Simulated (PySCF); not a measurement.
Gas-phase reaction: 3 SF5 + 2 H2S ⇌ 5 SF3 + 2 H2

Energies from PySCF (xtb for GFN2), thermal terms from the rigid-rotor harmonic-oscillator model, ideal gas at 1 bar. 'Table' is the NASA 1993 thermochemical table (part measured, part estimated). After a fit of one offset per element over all species, the range-separated, M06-2X, PBE0/def2-QZVP and CCSD(T)/def2-TZVPP enthalpies, where run, lie to one side of the table for SF5 (+45 kJ/mol), SF3 (+47 kJ/mol): a fault of the table's entry, another state or a shared error of the levels is possible; this was not checked at source. S°(298 K) at PBE0/def2-TZVP differs from the NASA 1993 table for SF3 (+10 J/mol/K); whether the harmonic model or the table's entry is off was not settled. † marks an energy on the PBE0/def2-TZVP geometry and frequencies; other levels use their own. MP2 freezes the core. 6-31G* has spherical d functions here. Open shells (unrestricted): SF5 (multiplicity 2), SF3 (multiplicity 2); the rest are closed-shell singlets. GFN2 has no spin-polarisation term. B3LYP is the form with VWN-RPA correlation. MP2 isn't extrapolated to the basis-set limit; its ΔH°(298 K) is 437.5 kJ in def2-SVP and 454.8 kJ in def2-TZVPP. The harmonic model lacks anharmonicity and excited electronic states, which grow with temperature; levels with a mode under 35 cm⁻¹ are left out. The table's entry may be an old estimate for SF5, SF3 (not checked at source). Warning, point group unlike the PBE0 one: SF3 (GFN2-xTB).

ΔH° and ΔS° at 298 K: table 251 kJ, 366 J/K; B3LYP/6-31G* 292 kJ, 393 J/K; GFN2-xTB 775 kJ, 298 J/K; MP2/def2-SVP† 437 kJ, 408 J/K; PBE/def2-TZVP† 226 kJ, 408 J/K; PBE0/def2-TZVP 358 kJ, 408 J/K.

Question: With the heat capacities included, give log10 K at 600, 1000, 1400, 2000, 2500 K for each.

Answer: 
```csv
T (K),table,B3LYP/6-31G*,GFN2-xTB,MP2/def2-SVP†,PBE/def2-TZVP†,PBE0/def2-TZVP
600,-2.5,-4.7,-52.0,-16.5,1.9,-9.6
1000,6.5,5.7,-25.1,-1.0,10.0,3.1
1400,10.3,10.0,-13.6,5.5,13.4,8.5
2000,13.0,13.2,-5.2,10.4,15.9,12.4
2500,14.2,14.6,-1.3,12.6,17.0,14.2
```
Ten kJ in ΔG° is worth 0.87 decades in K at 600 K and 0.21 at 2500 K. Holding ΔH° and ΔS° at their 298 K values would give 13.9 (table), 14.4 (B3LYP/6-31G*), -0.7 (GFN2-xTB) at 2500 K.
